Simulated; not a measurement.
CH5BSi, SMILES `BC=[SiH2]` (charge 0, multiplicity 1).

All values below come from an electronic-structure code with frozen-core CCSD(T)/cc-pVDZ // B3LYP-D3(BJ)/def2-TZVP.

Input for the program:
```yaml
crystal:
  periodic: [false, false, false]
  atoms:
    - { symbol: B, position_ang: [-1.357817, -0.316138, 0.152027] }
    - { symbol: C, position_ang: [0.030889, -0.583668, -0.382115] }
    - { symbol: Si, position_ang: [1.257814, 0.545887, 0.026978] }
    - { symbol: H, position_ang: [-2.276995, -1.038259, -0.095504] }
    - { symbol: H, position_ang: [-1.558186, 0.643058, 0.841413] }
    - { symbol: H, position_ang: [0.260293, -1.440728, -1.00623] }
    - { symbol: H, position_ang: [2.670186, 0.472243, -0.408475] }
    - { symbol: H, position_ang: [0.973815, 1.717604, 0.871903] }
basis:
  gaussian: { orbitals: cc-pVDZ }
correlation:
  method: ccsd_t
```

Output:

```
Functional definition: HF
662 factors; integrals over basis functions are off by at most 8.8e-4 eV
mean field evaluation 1: about -9639.0175 eV, gradient 2.9e1 eV
mean field evaluation 2: about -9639.0195 eV, gradient 2.9e1 eV
mean field evaluation 4: about -9641.7882 eV, gradient 3.1e0 eV
mean field evaluation 8: about -9641.8402 eV, gradient 1.4e-3 eV
mean field evaluation 16: about -9641.8378 eV, gradient 2.7e-1 eV
mean field -9641.84022653 eV, -354.3310928510 hartree, gradient 3.0e-6 eV, S^2 0.000000; 0 other end points of the search recorded, 0 dependent functions left out
7 core orbitals not correlated
reference -9641.84022653 eV, -354.3310928510 hartree; 8, 8 occupied and 56, 56 virtual orbitals, 662 factors
second order -8.69543172 eV of doubles, -0.00000000 eV of singles
cycle   1  -9.47102823 eV  change   -7.8e-1 eV  update   8.1e-2
cycle   2  -9.82318525 eV  change   -3.5e-1 eV  update   2.6e-2
cycle   3  -9.87641152 eV  change   -5.3e-2 eV  update   1.0e-2
cycle   4  -9.87341929 eV  change    3.0e-3 eV  update   3.2e-3
cycle   5  -9.87325081 eV  change    1.7e-4 eV  update   1.4e-3
cycle   6  -9.87329449 eV  change   -4.4e-5 eV  update   5.5e-4
cycle   7  -9.87337695 eV  change   -8.2e-5 eV  update   2.1e-4
cycle   8  -9.87343928 eV  change   -6.2e-5 eV  update   6.8e-5
cycle   9  -9.87342301 eV  change    1.6e-5 eV  update   2.1e-5
cycle  10  -9.87341942 eV  change    3.6e-6 eV  update   7.3e-6
perturbative correction -0.35033406 eV, -0.0128745393 hartree
Total energy: -9652.06398001 eV, -354.7068088614 hartree
```
